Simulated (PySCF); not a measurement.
SMILES C[C](C)(C)[GeH2] (C₄H₁₁Ge), doublet, GFN2-xTB optimised geometry.

```
16

C      0.82     0.76     1.15
C      0.01     0.20     0.00
C      0.44     0.80    -1.32
C     -1.48     0.38     0.24
Ge     0.47    -1.83     0.00
H      0.66     1.83     1.24
H      0.53     0.29     2.09
H      1.89     0.58     1.00
H     -0.13     0.39    -2.14
H      0.29     1.89    -1.32
H      1.50     0.61    -1.50
H     -2.05    -0.04    -0.59
H     -1.78    -0.12     1.16
H     -1.73     1.44     0.32
H      0.31    -2.24     1.52
H      2.05    -1.83     0.00
```

Density from PySCF with unrestricted B3LYP/def2-TZVP at that geometry.

Minimum of the electron density along straight lines between bonded atoms, close to the bond critical point (lines longer than 1.1 times the sum of covalent radii, or with two minima, are not listed):

```
bond     length / Å  ρ at the minimum / e bohr⁻³  ∇²ρ there / e bohr⁻⁵  position (fraction from the first atom)
-------  ----------  ---------------------------  --------------------  ---------------------------------------
C1–C2         1.515                        0.252                 -0.63                                     0.50
C2–C3         1.516                        0.253                 -0.64                                     0.50
C2–C4         1.515                        0.253                 -0.64                                     0.50
C2–Ge5        2.089                        0.103                  0.00                                     0.52
C1–H6         1.092                        0.276                 -0.93                                     0.64
C1–H7         1.089                        0.281                 -0.97                                     0.64
C1–H8         1.089                        0.281                 -0.96                                     0.64
C3–H9         1.089                        0.280                 -0.96                                     0.64
C3–H10        1.091                        0.278                 -0.94                                     0.64
C3–H11        1.090                        0.280                 -0.96                                     0.64
C4–H12        1.089                        0.280                 -0.96                                     0.64
C4–H13        1.090                        0.280                 -0.96                                     0.64
C4–H14        1.091                        0.277                 -0.94                                     0.64
Ge5–H15       1.577                        0.122                  0.05                                     0.59
Ge5–H16       1.577                        0.122                  0.05                                     0.59
```
